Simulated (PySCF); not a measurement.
Gas-phase reaction: 3 TeF₄ + 2 NF₃ ⇌ 3 TeF₆ + N₂

Energies from PySCF, thermal terms from the rigid-rotor harmonic-oscillator model, ideal gas at 1 bar. † marks an energy on the PBE0/def2-TZVP geometry and frequencies. MP2 freezes the core. All species are closed-shell singlets. B3LYP is the form with VWN-RPA correlation. Te: scalar-relativistic def2 core potential, no spin-orbit coupling. MP2 isn't extrapolated to the basis-set limit.

ωB97X-V/def2-TZVP† gives ΔH°(298 K) = -960 kJ.

What do B3LYP/def2-TZVP†, LDA/def2-TZVP†, MP2/def2-SVP† give?

B3LYP/def2-TZVP†: -846 kJ; LDA/def2-TZVP†: -802 kJ; MP2/def2-SVP†: -1007 kJ. For scale, ΔH°(298 K) is -960 kJ at this level, -956 kJ at ωB97M-V/def2-TZVP†, and runs from -1142 to -566 kJ over the 17 levels computed.
